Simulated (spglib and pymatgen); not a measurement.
Space group P2₁/m (No. 11); a = 6.4904 Å, b = 5.3504 Å, c = 11.4220 Å, α = γ = 90.00°, β = 96.20°

```json
[
 {"atom": "Ba", "site": "2e", "symmetry": "m", "x": "0.4048", "y": "0.7500", "z": "0.2921"},
 {"atom": "Ba", "site": "2e", "symmetry": "m", "x": "0.8409", "y": "0.2500", "z": "0.0736"},
 {"atom": "Gd", "site": "2e", "symmetry": "m", "x": "0.1545", "y": "0.7500", "z": "0.5883"},
 {"atom": "B", "site": "2e", "symmetry": "m", "x": "0.1261", "y": "0.2500", "z": "0.7769"},
 {"atom": "B", "site": "2e", "symmetry": "m", "x": "0.2887", "y": "0.2500", "z": "0.4253"},
 {"atom": "Cl", "site": "2e", "symmetry": "m", "x": "0.3493", "y": "0.2500", "z": "0.0848"},
 {"atom": "O", "site": "4f", "symmetry": "1", "x": "0.2113", "y": "0.0294", "z": "0.7407"},
 {"atom": "O", "site": "4f", "symmetry": "1", "x": "0.1765", "y": "0.0310", "z": "0.4335"},
 {"atom": "O", "site": "2e", "symmetry": "m", "x": "0.4893", "y": "0.2500", "z": "0.4029"},
 {"atom": "O", "site": "2e", "symmetry": "m", "x": "0.0229", "y": "0.7500", "z": "0.1460"}
]
```

Problem. Describe the stacking of atomic layers parallel to (010) and the surface mesh of an ideal cut.

Solution. Surface mesh 6.490 Å × 11.422 Å, angle 96.2°, area 73.70 Å². The stacking repeats (up to a lateral shift) every 5.350 Å. Layers (atoms within 0.1 Å grouped), per mesh:

```
layer  height (Å)            atoms  gap to next (Å)
-----  ----------  ---------------  ---------------
1            0.00               O2             0.32
2            0.33               O2             1.18
3            1.50  B2 Ba2 Cl Gd O2             1.18
4            2.68               O2             0.32
5            3.00               O2             1.18
6            4.18  B2 Ba2 Cl Gd O2             1.18
```

The structure is the DFT-relaxed one (GGA, GGA+U or r2SCAN) of Materials Project entry mp-866304. Analysis: spglib and pymatgen, 0.01 Å.
